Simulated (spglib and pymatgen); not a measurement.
## AlPI₈: a form to analyse

The cell below is in an arbitrary setting: basis, origin, orientation and order of atoms are not standard.

```xyz
40
Lattice="0.6553 -7.4275 -8.5123 9.7831 5.8948 10.6533 -4.4237 -4.3213 18.4738" Properties=species:S:1:pos:R:3 pbc="T T T"
Al     1.9117    -6.3645    -0.7308
Al    -0.8604    -3.5999    14.1032
Al     6.6759    -3.3984     4.5697
Al     4.1585    -0.6712    19.4559
I     -1.1605    -5.5464     7.4984
I      2.9866    -2.6389    20.6374
I      4.4889    -3.6721     3.2682
I     -0.8277    -5.7445    15.5317
I      6.0145     2.3242    15.0145
I      0.6100    -6.5512    -2.9353
I      3.3146    -6.0467    11.3048
I     -0.2596    -4.0262    11.7022
I     -0.8442    -8.2989    13.2853
I      0.7010    -7.8926     0.9546
I      0.8867    -2.0245    15.1302
I      7.9652     3.3658    11.5434
I      6.3906    -0.2565    20.6380
I      7.0311    -1.0409     5.3591
I      3.6080     0.1229     7.4108
I      3.2986    -1.6964    11.3303
I      3.4643    -0.5128     2.5627
I      4.4378    -1.0502    16.9890
I      3.4572    -6.4989    14.5943
I     -2.5116    -9.9463     5.8420
I      0.3485    -2.4236     5.6029
I      2.7474    -5.2811     6.8939
I     -3.4967   -10.2969    11.2381
I      6.4325    -2.9956    13.3792
I      5.6544     2.8313     7.3353
I      0.4868    -6.0573     3.8107
I      5.0799    -0.5593    25.9673
I      6.6973     0.3098    11.2284
I      3.1622    -5.2215    18.4304
I      1.9454    -3.9598    -0.0074
I     -0.6325    -2.2328    18.0788
I      6.2636    -3.2398     9.3189
P      5.7010    -1.9297    11.3051
P      0.5777    -4.8431     5.9309
P      3.5295    -7.1402    16.9602
P     -1.7856    -2.6942    20.1933
```

Find the space group, the conventional cell and the occupied Wyckoff positions.

Orthorhombic, point group mm2, Pearson symbol oP40; the primitive cell holds 40 atoms. Sites, in one of the equivalent choices of origin:

Space group Pna2₁ (No. 33); a = 11.316 Å, b = 10.765 Å, c = 15.858 Å, α = β = γ = 90.00°

```
atom  site  symmetry       x       y       z
----  ----  --------  ------  ------  ------
Al      4a         1  0.0803  0.0061  0.8377
P       4a         1  0.0424  0.5111  0.0505
I       4a         1  0.1071  0.0093  0.2535
I       4a         1  0.0299  0.3706  0.6715
I       4a         1  0.4493  0.4484  0.4940
I       4a         1  0.2467  0.0424  0.5246
I       4a         1  0.0149  0.2921  0.0766
I       4a         1  0.2690  0.3506  0.2786
I       4a         1  0.0773  0.4302  0.4279
I       4a         1  0.1715  0.2235  0.8317
```

The structure is the DFT-relaxed one (GGA, GGA+U or r2SCAN) of Materials Project entry mp-568423. Analysis: spglib and pymatgen, 0.01 Å.
